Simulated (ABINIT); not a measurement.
```
CELL_PARAMETERS angstrom
     -1.56504     1.56504     3.82727
      1.56504    -1.56504     3.82727
      1.56504     1.56504    -3.82727
ATOMIC_POSITIONS crystal
  Si 0.67140 0.67140 0.00000
  Si 0.33500 0.33500 0.00000
  Mo 0.00000 0.00000 0.00000
```

Computed with PBE, PAW (JTH v2.0 PBE PAW) (plane waves; ABINIT 10.0.3).

The set-up and first iterations of an ABINIT log for MoSi₂ (I4mm, 3 atoms in the cell):

```
 Symmetries : space group I4 m m (#107); Bravais tI (body-center tetrag.)

 -outvars: echo values of preprocessed input variables --------
            acell      8.3547799089E+00  8.3547799089E+00  8.3547799089E+00 Bohr
             ecut      2.00000000E+01 Hartree
           enunit           2
              ixc     -101130
         kptrlatt        7    0    0      0    7    0      0    0    7
          kptrlen      4.14048518E+01
            natom           3
            nband          16
            ngfft          36      36      36
          ngfftdg          48      48      48
             nkpt          40
            nstep          80
             nsym           8
           ntypat           2
           occopt           7
        pawecutdg      4.00000000E+01 Hartree
         pawxcdev           0
            rprim     -3.5398771090E-01  3.5398771090E-01  8.6567049220E-01
   [... lines left out ...]
           tsmear      3.67493254E-03 Hartree
            typat      1  1  2
           useylm           1
             xred      6.7140099999E-01  6.7140099999E-01  0.0000000000E+00
                       3.3499999999E-01  3.3499999999E-01  0.0000000000E+00
                       0.0000000000E+00  0.0000000000E+00  0.0000000000E+00
            znucl       14.00000   42.00000

== DATASET  1 ==================================================================

 Real(R)+Recip(G) space primitive vectors, cartesian coordinates (Bohr,Bohr^-1):
 R(1)= -2.9574894  2.9574894  7.2324864  G(1)=  0.0000000  0.1690623  0.0691325
 R(2)=  2.9574894 -2.9574894  7.2324864  G(2)=  0.1690623  0.0000000  0.0691325
 R(3)=  2.9574894  2.9574894 -7.2324864  G(3)=  0.1690623  0.1690623  0.0000000
 Unit cell volume ucvol=  2.5304282E+02 bohr^3
 Angles (23,13,12)=  1.38537167E+02  1.38537167E+02  6.00812898E+01 degrees

 Coarse grid specifications (used for wave-functions):

 getcut: wavevector=  0.0000  0.0000  0.0000  ngfft=  36  36  36
         ecut(hartree)=     20.000   => boxcut(ratio)=   2.14366

 Fine grid specifications (used for densities):

 getcut: wavevector=  0.0000  0.0000  0.0000  ngfft=  48  48  48
         ecut(hartree)=     40.000   => boxcut(ratio)=   2.01796

   8.17777348E+02                                ecore*ucvol(ha*bohr**3)

_setup2: Arith. and geom. avg. npw (full set) are    1080.936    1080.903
--- !BeginCycle
solver: {iscf: 17, nstep: 80, nline: 4, wfoptalg: 10, }
tolerances: {tolvrs: 1.00E-12, }
...

     iter   Etot(hartree)      deltaE(h)  residm     nres2
 ETOT  1  -76.520969208248    -7.652E+01 1.228E+00 1.475E+01
 ETOT  2  -76.864519133932    -3.435E-01 4.978E-02 1.671E+00
 ETOT  3  -76.863872796417     6.463E-04 3.446E-02 3.532E-01
 ETOT  4  -76.864054606957    -1.818E-04 1.722E-03 8.579E-02
 ETOT  5  -76.864322926538    -2.683E-04 1.492E-03 5.174E-03
```

### Question
Will this run converge, and how will it end?

### Answer
The run converged in 38 iterations. Convergence of the loop says nothing yet on basis, mesh or lower states. It ends on: free energy E − TS -2091.59 eV; Fermi level (on the code's own zero) 13.23 eV; pressure 20.40 GPa; largest force (vector length) 0.624 eV/Å. The log goes on:

```
   [... 29 lines left out ...]
 ETOT 35  -76.864638779343    -1.644E-11 1.063E-06 3.311E-11
 ETOT 36  -76.864638779353    -1.054E-11 8.004E-07 1.398E-12
 ETOT 37  -76.864638779360    -6.835E-12 5.996E-07 1.175E-11
 ETOT 38  -76.864638779364    -3.865E-12 4.512E-07 7.558E-13
 At SCF step   38       nres2   =  7.56E-13 < tolvrs=  1.00E-12 =>converged.

 Cartesian components of stress tensor (hartree/bohr^3)
  sigma(1 1)= -6.54678037E-04  sigma(3 2)=  0.00000000E+00
  sigma(2 2)= -6.54678037E-04  sigma(3 1)=  0.00000000E+00
  sigma(3 3)= -7.70863347E-04  sigma(2 1)=  0.00000000E+00

 ----iterations are completed or convergence reached----

 reduced coordinates (array xred) for    3 atoms
       0.671400999988      0.671400999988      0.000000000000
       0.334999999994      0.334999999994      0.000000000000
       0.000000000000      0.000000000000      0.000000000000
 cartesian forces (eV/Angstrom) at end:
    1      0.00000000000000    -0.00000000000000    -0.62426279232941
    2      0.00000000000000    -0.00000000000000     0.18730750613274
    3     -0.00000000000000    -0.00000000000000     0.43695528619666
 frms,max,avg= 2.6155901E-01 6.2426279E-01   0.000E+00  0.000E+00  3.516E-05 e/A
   [... lines left out ...]
 Fermi (or HOMO) energy (hartree) =   0.48607   Average Vxc (hartree)=  -0.46138
 Fermi (or HOMO) energy (eV) =  13.22655   Average Vxc (eV)= -12.55469
   [... lines left out ...]
local_psp           : -4.83220840504932E+01
internal            : -7.68645826293520E+01
'-kT*entropy'       : -5.61808553406256E-05
total_energy        : -7.68646388102074E+01
total_energy_eV     : -2.09159319192481E+03
...

-Cartesian components of stress tensor (GPa)         [Pressure=  2.0401E+01 GPa]
- sigma(1 1)= -1.92612896E+01  sigma(3 2)=  0.00000000E+00
- sigma(2 2)= -1.92612896E+01  sigma(3 1)=  0.00000000E+00
- sigma(3 3)= -2.26795788E+01  sigma(2 1)=  0.00000000E+00

 Calculation completed.
```

For comparison: a first run was changed to give this one (lattice scaled by 0.98), and from it to this one the free energy rises by 59.1 meV/atom, the pressure goes from 4.65 to 20.40 GPa and the largest force goes from 0.644 to 0.624 eV/Å.

The starting cell has typed, rounded lattice constants, without a prior relaxation at this level. Its lattice was rescaled by up to half a per cent. One atom was moved a little off its site on purpose. For this run, on top of that: lattice scaled by 0.98. Spin polarisation is off. With a pressure of about 20 GPa the cell is away from its equilibrium volume at this level.

The run was DFT, PBE, plane waves, PAW (JTH v2.0 PBE PAW). Main settings of its input:

* **pseudos**: [Si.GGA_PBE-JTH.xml, Mo.GGA_PBE-JTH.xml]
* **ecut**: 20 Ha
* **pawecutdg**: 40 Ha
* **pawxcdev**: 0
* **occopt**: 7
* **tsmear**: 0.1 eV
* **ngkpt**: 7 7 7
* **nshiftk**: 1
* **shiftk**: 0 0 0
* **potentials**: JTH v2.0 PBE PAW
* **nband**: 16
* **kptopt**: 1
